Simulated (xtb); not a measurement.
H12CoO6, charge +3, triplet, geometry from GFN2-xTB of the parent state (such geometries of metal compounds can be far from the true shape) (a state made from the parent by changing its charge; the spin is typed, not shown lowest); GFN0-xTB in xtb 6.7.1.

Here is a job for xtb.
```
$ xtb mol.xyz --gfn 0 --chrg 3 --uhf 2 --json

# file mol.xyz
19

Co    -0.00000000    -0.00000000     0.00000000
O      1.38170767    -0.75208194    -1.49026384
H      2.30151986    -0.47618715    -1.58208809
H      1.33957051    -1.66960512    -1.78611558
O     -1.39651221     0.82567230     1.43654048
H     -1.17714656     0.86222891     2.37552658
H     -2.35669860     0.75046940     1.38185309
O     -1.39506173     0.40333023    -1.60833987
H     -1.17846182     0.17483789    -2.52049572
H     -1.98870764     1.16261453    -1.64927862
O     -0.83555811    -1.99569659     0.12110904
H     -0.96682501    -2.49262032     0.93746674
H     -1.52802029    -2.28024468    -0.48772681
O      0.91990813     1.95856113    -0.11591796
H      0.60259745     2.68766610     0.43077432
H      1.28121012     2.35421092    -0.91811881
O      1.32551626    -0.43978513     1.65687216
H      1.72950128    -1.29848737     1.83016569
H      1.94146071     0.22511690     1.98803721
```

It wrote (shortened):

```
   ID    Z sym.   atoms
    1   27 Co     1
    2    8 O      2, 5, 8, 11, 14, 17
    3    1 H      3, 4, 6, 7, 9, 10, 12, 13, 15, 16, 18, 19

           -------------------------------------------------
          |                Calculation Setup                |
           -------------------------------------------------

molecular fragmentation (1/2 indicates fragments):
1111111111222222222
# atoms in fragment 1/2:    10     9
 fragment masses (1/2) :      112.98       54.05
CMA distance (Bohr)    :   2.102
constraining FC (au)   :  0.0500

           -------------------------------------------------
          |                 G F N 0 - x T B                 |
           -------------------------------------------------

          ...................................................
          :                      SETUP                      :
          :.................................................:
          :  # basis functions                  58          :
          :  # atomic orbitals                  57          :
          :  # shells                           39          :
          :  # electrons                        54          :
          :  electronic temp.          300.0000000     K    :
          :  accuracy                    1.0000000          :
          :  -> integral cutoff          0.2500000E+02      :
          :  -> integral neglect         0.1000000E-07      :
          ...................................................

         :::::::::::::::::::::::::::::::::::::::::::::::::::::
         ::                     SUMMARY                     ::
         :::::::::::::::::::::::::::::::::::::::::::::::::::::
         :: total energy             -24.328705193566 Eh    ::
         :: gradient norm              0.069989981797 Eh/a0 ::
         :: HOMO-LUMO gap              0.000000010761 eV    ::
         ::.................................................::
         :: H0 energy                -28.675289644628 Eh    ::
         :: repulsion energy           0.207109836140 Eh    ::
         :: electrostat energy         4.143567083051 Eh    ::
         :: -> Gsolv                   0.000000000000 Eh    ::
         ::    -> Gsasa                0.000000000000 Eh    ::
         ::    -> Gshift               0.000000000000 Eh    ::
         :: dispersion energy         -0.004092468128 Eh    ::
         :: short-range corr.          0.000000000000 Eh    ::
         :: add. restraining           0.000000000000 Eh    ::
         :: total charge               3.000000000000 e     ::
         :::::::::::::::::::::::::::::::::::::::::::::::::::::

           -------------------------------------------------
          |                Property Printout                |
           -------------------------------------------------

    * Orbital Energies and Occupations

         #    Occupation            Energy/Eh            Energy/eV
      -------------------------------------------------------------
         1        2.0000           -0.7052792             -19.1916
       ...           ...                  ...                  ...
        16        2.0000           -0.4916066             -13.3773
        17        2.0000           -0.4916066             -13.3773
        18        2.0000           -0.4862616             -13.2319
        19        2.0000           -0.4410242             -12.0009
        20        2.0000           -0.4410242             -12.0009
        21        2.0000           -0.4320016             -11.7554
        22        2.0000           -0.4320016             -11.7554
        23        2.0000           -0.4311100             -11.7311
        24        2.0000           -0.4270786             -11.6214
        25        1.9940           -0.3973886             -10.8135
        26        1.5030           -0.3925464             -10.6817
        27        1.5030           -0.3925464             -10.6817
        28        0.5000           -0.3528293              -9.6010 (HOMO)
[...]
        35                         -0.2016443              -5.4870
        36                         -0.1051956              -2.8625
        37                         -0.1015553              -2.7635
        38                         -0.0998890              -2.7181
        39                         -0.0998890              -2.7181
       ...                                ...                  ...
        57                          0.5662850              15.4094
      -------------------------------------------------------------
                  HL-Gap            0.0000000 Eh            0.0000 eV
             Fermi-level            0.0000000 Eh            0.0000 eV

     #   Z          covCN         q      C6AA      α(0)
     1  27 Co       2.364     1.518   108.381    21.691
     2   8 O        2.004    -0.858    31.928     7.648
     3   1 H        0.805     0.553     0.282     0.835
     4   1 H        0.805     0.552     0.283     0.836
     5   8 O        2.004    -0.858    31.928     7.648
     6   1 H        0.805     0.552     0.283     0.836
     7   1 H        0.805     0.553     0.282     0.835
     8   8 O        2.004    -0.858    31.928     7.648
     9   1 H        0.805     0.552     0.283     0.836
    10   1 H        0.805     0.553     0.282     0.835
    11   8 O        2.004    -0.858    31.928     7.648
    12   1 H        0.805     0.553     0.282     0.835
    13   1 H        0.805     0.552     0.283     0.836
    14   8 O        2.004    -0.858    31.928     7.648
    15   1 H        0.805     0.552     0.283     0.836
    16   1 H        0.805     0.553     0.282     0.835
    17   8 O        2.004    -0.858    31.928     7.648
    18   1 H        0.805     0.553     0.282     0.835
    19   1 H        0.805     0.552     0.283     0.836

 Mol. C6AA /au·bohr⁶  :       2518.580832
 Mol. C8AA /au·bohr⁸  :      72114.952263
 Mol. α(0) /au        :         77.600456

Wiberg/Mayer (AO) data.
largest (>0.10) Wiberg bond orders for each atom

 ---------------------------------------------------------------------------
     #   Z sym  total        # sym  WBO       # sym  WBO       # sym  WBO
 ---------------------------------------------------------------------------
     1  27 Co   2.381 --    11 O    0.380    14 O    0.380     5 O    0.380
                             2 O    0.380     8 O    0.380    17 O    0.380
     2   8 O    2.360 --     3 H    0.971     4 H    0.971     1 Co   0.380
     3   1 H    0.984 --     2 O    0.971
     4   1 H    0.987 --     2 O    0.971
     5   8 O    2.360 --     7 H    0.971     6 H    0.971     1 Co   0.380
     6   1 H    0.987 --     5 O    0.971
     7   1 H    0.984 --     5 O    0.971
     8   8 O    2.360 --    10 H    0.971     9 H    0.971     1 Co   0.380
     9   1 H    0.987 --     8 O    0.971
    10   1 H    0.984 --     8 O    0.971
    11   8 O    2.360 --    12 H    0.971    13 H    0.971     1 Co   0.380
    12   1 H    0.984 --    11 O    0.971
    13   1 H    0.987 --    11 O    0.971
    14   8 O    2.360 --    16 H    0.971    15 H    0.971     1 Co   0.380
    15   1 H    0.987 --    14 O    0.971
    16   1 H    0.984 --    14 O    0.971
    17   8 O    2.360 --    18 H    0.971    19 H    0.971     1 Co   0.380
    18   1 H    0.984 --    17 O    0.971
    19   1 H    0.987 --    17 O    0.971
 ---------------------------------------------------------------------------

Topologies differ in total number of bonds
Writing topology from bond orders to xtbtopo.mol

 dipole moment from electron density (au)
     X       Y       Z
  -0.0000   0.0000  -0.0000  total (Debye):    0.000

           -------------------------------------------------
          | TOTAL ENERGY              -24.328705193566 Eh   |
          | GRADIENT NORM               0.069989981797 Eh/α |
          | HOMO-LUMO GAP               0.000000010761 eV   |
           -------------------------------------------------

normal termination of xtb
```
